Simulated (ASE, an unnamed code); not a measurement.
One thermal frame of Si (diamond structure), cell Si64, begun in the crystal structure [in the CHGNet run: it stayed crystalline; mean temperature 300 K (target 300 K); density 2.23 g/cm³, volume +5 % from the start crystal's], 300 K, computed in the unnamed code (plane waves, PAW) at several levels on the same positions and k-sampling (Γ only); no spin polarisation or spin-orbit coupling.

The frame comes from MD with CHGNet (ASE). The base level is PBE (cutoff 420 eV), whose static pressure on this k-sampling is -0.9 GPa. On the run's last frame a denser k-mesh moved the forces by 0.033 eV/Å rms, the static pressure by -0.64 GPa and the free energy by -102 meV/atom, which is about how far such values are converged. CHGNet's forces on these frames are only 0.50 times the DFT ones, so the atoms are displaced more than DFT's own dynamics would at this temperature. That check is the base level's. Differences between levels on one k-sampling err less than the absolute values. Cutoffs of the other levels: 500 eV for r2SCAN, the files' default (420 eV for most) otherwise. Volume per atom 20.95 Å³.

```
level   static pressure less the base's (GPa)  rms force change from the base (eV/Å)  gap at the supercell's Γ (eV)                            cost
------  -------------------------------------  -------------------------------------  -----------------------------  ------------------------------
PBE                                         0                                      0                           0.48                          (base)
r2SCAN                                    ___                                    ___                            ___  around 50 core-seconds (rough)
```

### Question
Some entries are withheld; supply them.

### Answer

- r2SCAN, static pressure less the base's (GPa): -1.3
- r2SCAN, rms force change from the base (eV/Å): 0.04
- r2SCAN, gap at the supercell's Γ (eV): 0.65

The unnamed code is an electronic-structure program.
